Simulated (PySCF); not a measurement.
# From computed data to an observable: oscillator strength and radiative lifetime

C3H7FOSi, SMILES C[SiH2][C@@H](F)C=O.

The structure is a stationary point at PBE-D3(BJ)/def2-SVP. The structure was generated by enumeration; whether it is a known compound was not checked. Other conformers were not sampled.

TDA-PBE/def2-SVPD run with PySCF 2.14.0 puts the first singlet state with f over 0.02 at 5.65 eV (vertical), with the transition dipole (0.578, -0.158, 0.067) in atomic units.

Task: Find the oscillator strength, the wavelength and the radiative lifetime that this transition would have in vacuum if emission retraced absorption.

Result: 
|μ|² = 0.3635 au, so |μ| = 1.53 D. ΔE = 5.65/27.211 = 0.2076 hartree. f = (2/3) ΔE |μ|² = 0.050 (the program prints 0.050).
λ = 1239.84/5.65 = 219 nm; ν = 45570 cm⁻¹.
Einstein's coefficient A = 0.6670 ν² f s⁻¹ (ν in cm⁻¹) = 7.0e7 s⁻¹, so τ = 1/A = 14 ns. This state is S2; the lower singlet has f = 0.004. The figure is the radiative limit of this one transition; relaxation, internal conversion, crossing to triplets and a medium change what is measured.
